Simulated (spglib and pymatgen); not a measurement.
Space group Pnma (No. 62); a = 7.971 Å, b = 10.292 Å, c = 6.948 Å, α = β = γ = 90.00°

```json
[
 {"atom": "Ca", "site": "8d", "symmetry": "1", "x": "0.1794", "y": "0.0597", "z": "0.1617"},
 {"atom": "Ca", "site": "4c", "symmetry": ".m.", "x": "0.0296", "y": "0.2500", "z": "0.6361"},
 {"atom": "Hg", "site": "4c", "symmetry": ".m.", "x": "0.3815", "y": "0.2500", "z": "0.4439"}
]
```

### Question
What layers does a cut along (001) meet, and what is the surface unit cell?

### Answer
Surface mesh 7.971 Å × 10.292 Å, angle 90.0°, area 82.03 Å². The stacking repeats (up to a lateral shift) every 6.948 Å. Layers (atoms within 0.1 Å grouped), per mesh:

| layer | height (Å) | atoms | gap to next (Å) |
|---|---|---|---|
| 1 | 0.00 | Ca2 | 0.18 |
| 2 | 0.18 | Ca | 0.56 |
| 3 | 0.73 | Hg | 0.78 |
| 4 | 1.51 | Hg | 0.56 |
| 5 | 2.07 | Ca | 0.18 |
| 6 | 2.25 | Ca2 | 1.23 |
| 7 | 3.47 | Ca2 | 0.18 |
| 8 | 3.65 | Ca | 0.56 |
| 9 | 4.21 | Hg | 0.78 |
| 10 | 4.99 | Hg | 0.56 |
| 11 | 5.54 | Ca | 0.18 |
| 12 | 5.72 | Ca2 | 1.23 |

Structure: Materials Project mp-1105761, relaxed with DFT. Analysis: spglib and pymatgen, 0.01 Å.
